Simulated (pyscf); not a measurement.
F–SiH₂–SiH₃ (SMILES F[SiH2][SiH3]) + H₃Si–SiH₃ (SMILES [SiH3][SiH3]) → H₃Si–SiH₂–SiH₂–SiH₃ (SMILES [SiH3][SiH2][SiH2][SiH3]) + HF (SMILES F), a four-centre exchange (singlet surface; F–Si, H–Si broken, Si–Si, F–H formed). Structures and frequencies: ωB97X-D3(BJ)/def2-SVP in PySCF. Energies in kcal/mol from the separated reactants.

Small-basis levels: PySCF, no dispersion term, spherical d functions. AM1 to PM7: differences of heats of formation from MOPAC, which are fitted to 298 K values and so differ in kind from electronic energies by zero-point and thermal terms. GFN2-xTB: tblite. Cost: rough CPU time at the saddle relative to B3LYP/6-31G*, from one job on a shared machine.

| level | barrier | reaction energy | cost |
|---|---|---|---|
| HF/STO-3G | 122.9 | +18.7 | 0.03 |
| MP2/6-31G* | 73.2 | +33.4 | 0.1 |
| SVWN5/6-31G* | 42.0 | +30.0 | 1.0 |
| PBE/6-31G* | 55.5 | +32.1 | 1 |
| B3LYP/3-21G | 66.0 | +35.9 | 0.7 |
| M06-2X/6-31G* | 66.7 | +33.1 | 2 |
| B3LYP/6-311+G** | 67.4 | +23.8 | 2 |
| B3LYP/def2-SVP | 65.4 | +30.7 | 1 |
| GFN2-xTB | 91.5 | +61.5 | – |
| AM1 | ? | +15.7 | – |
| PM3 | 91.3 | +15.0 | – |
| PM6 | ? | +25.8 | – |
| ωB97M-D3(BJ)/def2-TZVP | ? | +27.3 | – |

Task: Some entries are withheld; supply them.

Result: 
- AM1, barrier: 121.1
- PM6, barrier: 67.6
- ωB97M-D3(BJ)/def2-TZVP, barrier: 62.1

Against the last row the barrier runs from -20.1 (SVWN5/6-31G*) to +60.9 kcal/mol (HF/STO-3G). ωB97M-D3(BJ)/def2-TZVP has limits of its own. At the saddle there is also a short H–Si contact that neither side keeps. This is the saddle that the search found; another between the same sides may lie lower.
